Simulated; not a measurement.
A run for the program: R-B3LYP-D3(BJ)/def2-TZVP on C3H6O2 (SMILES CCC(=O)O).

Input for the program:
```yaml
crystal:
  periodic: [false, false, false]
  atoms:
    - {symbol: C, position_ang: [-1.20601149, -0.47991242, 0.37297493]}
    - {symbol: C, position_ang: [-0.36654136, 0.59467325, -0.32079643]}
    - {symbol: C, position_ang: [1.09187790, 0.39225124, 0.00186964]}
    - {symbol: O, position_ang: [1.74380514, 1.05958966, 0.75814938]}
    - {symbol: O, position_ang: [1.60425127, -0.65991817, -0.65075306]}
    - {symbol: H, position_ang: [-1.06995063, -0.42951297, 1.45029732]}
    - {symbol: H, position_ang: [-2.25936544, -0.32910283, 0.14931980]}
    - {symbol: H, position_ang: [-0.91282423, -1.46807154, 0.02857144]}
    - {symbol: H, position_ang: [-0.49782603, 0.52232865, -1.40079669]}
    - {symbol: H, position_ang: [-0.66233559, 1.58628277, 0.02062263]}
    - {symbol: H, position_ang: [2.53492046, -0.78860764, -0.40945897]}
basis:
  gaussian:
    orbitals: def2-TZVP
hamiltonian:
  xc: b3lyp
  dispersion: d3bj
relax: {f_tol: 0.003, max_steps: 120}
scf: {lower_state_search: off}
```

Task: What total energy does the run end on?

Result: -268.5282 hartree.

Task: How many basis functions does it have, and what does it roughly cost on one machine?

Result: 191 functions; roughly 50 core-seconds.
